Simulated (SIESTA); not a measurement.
A self-consistent single point of a (001) slab of Y (cut from a parent of space group no. 194; 4 atoms in the cell) with SIESTA.

Computed with GGA PBE, numerical atomic orbitals DZP, PseudoDojo PBE standard norm-conserving potentials (rewritten from UPF to PSML) (SIESTA).

The change in words: vacuum of 4 angstrom (first run: 14 Å). Reference geometry:
```xyz
4
Lattice="3.6391 0.0000 0.0000 -1.8195 3.1515 0.0000 0.0000 0.0000 22.5692" Properties=species:S:1:pos:R:3 pbc="T T T"
Y      1.8195     1.0505     9.8564
Y      0.0000     2.1010     7.0000
Y      1.8195     1.0505    15.5692
Y      0.0000     2.1010    12.7128
```

Reference input (self-consistent single point, DFT, GGA PBE, numerical atomic orbitals DZP, PseudoDojo PBE standard norm-conserving potentials (rewritten from UPF to PSML)): XC.functional = GGA; XC.authors = PBE; potentials = PseudoDojo PBE standard; PAO.BasisSize = DZP; PAO.EnergyShift = 0.01 Ry; MeshCutoff = 300 Ry; kgrid.MonkhorstPack = 10 10 1; OccupationFunction = MP; OccupationMPOrder = 0; ElectronicTemperature = 1160.45 K; MaxSCFIterations = 150; SCF.Mixer.Method = Pulay. This run's input differs from it in these lines:

```diff
@@ -13,3 +13,3 @@
     -1.819525000    3.151510000    0.000000000
-     0.000000000    0.000000000   22.569211000
+     0.000000000    0.000000000   12.569213000
 %endblock LatticeVectors
@@ -17,6 +17,6 @@
 %block AtomicCoordinatesAndAtomicSpecies
-     1.819526820    1.050502283    9.856403259  1
-    -0.000001820    2.101007717    6.999998776  1
-     1.819526820    1.050502283   15.569212224  1
-    -0.000001820    2.101007717   12.712807741  1
+     1.819526820    1.050502283    4.856404534  1
+    -0.000001820    2.101007717    2.000000603  1
+     1.819526820    1.050502283   10.569212397  1
+    -0.000001820    2.101007717    7.712808466  1
 %endblock AtomicCoordinatesAndAtomicSpecies
```

Output (repeated stretches shortened):

```
        iscf     Eharris(eV)        E_KS(eV)     FreeEng(eV)     dDmax    Ef(eV) dHmax(eV)
   scf:    1    -4409.599908    -4430.863346    -4430.890792  1.692929 -4.013918  9.283266
   scf:    2    -3872.087906    -4267.360604    -4267.370847  0.450645 -4.362676 47.764093
   scf:    3    -4462.059628    -4436.673477    -4436.716403  0.381472 -4.057908  4.543807
   scf:    4    -4420.319561    -4432.933948    -4432.967852  0.118718 -4.318480  7.600557
   scf:    5    -4436.789543    -4435.006366    -4435.041115  0.014799 -4.318999  5.646241
   [... 6 lines left out ...]
   scf:   12    -4437.617292    -4437.617358    -4437.661636  0.000272 -4.299911  0.017550
   scf:   13    -4437.617360    -4437.617370    -4437.661662  0.000138 -4.299939  0.001251
   scf:   14    -4437.617368    -4437.617369    -4437.661662  0.000015 -4.299947  0.000105
   scf:   15    -4437.617369    -4437.617369    -4437.661662  0.000002 -4.299957  0.000071
SCF Convergence by DM+H criterion
max |DM_out - DM_in|         :     0.0000024912
max |H_out - H_in|      (eV) :     0.0000712606
SCF cycle converged after 15 iterations

Using DM_out to compute the final energy and forces

siesta: E_KS(eV) =            -4437.6174

siesta: E_KS - E_eggbox =     -4437.6174

siesta: Atomic forces (eV/Ang):
     1   -0.000004    0.000002   -0.214715
     2    0.000003   -0.000002   -0.360646
     3   -0.000003    0.000002    0.360645
     4    0.000004   -0.000002    0.214716
   Tot    0.000000    0.000000   -0.000000
   Max    0.360646
   Res    0.171351    sqrt( Sum f_i^2 / 3N )
   Max    0.360646    constrained

Stress tensor Voigt[x,y,z,yz,xz,xy] (kbar):       21.62       21.62       39.95       -0.00        0.00        0.00
(Free)E + p*V (eV/cell)    -4440.1564
   [... lines left out ...]
siesta: FreeEng =     -4437.661662
   [... lines left out ...]
siesta:     0.013492    0.000001    0.000000
siesta:     0.000001    0.013494   -0.000000
siesta:     0.000000   -0.000000    0.024934

siesta: Cell volume =        144.150050 Ang**3

siesta: Pressure (static):
siesta:                Solid            Molecule  Units
siesta:          -0.00018849         -0.00028177  Ry/Bohr**3
siesta:          -0.01730648         -0.02587103  eV/Ang**3
siesta:         -27.72803269        -41.44996380  kBar
```

The run converged in 15 iterations. Against the reference run the free energy falls by 260 meV/atom and the largest force goes from 0.220 to 0.361 eV/Å.

The starting cell has typed, rounded lattice constants, without a prior relaxation at this level. The slab is cut from that crystal, and its faces are unrelaxed. Its lattice was rescaled by up to half a per cent. Values carry the incompleteness of an atom-centred basis.

Cost on one core of a shared machine: roughly 50 s.
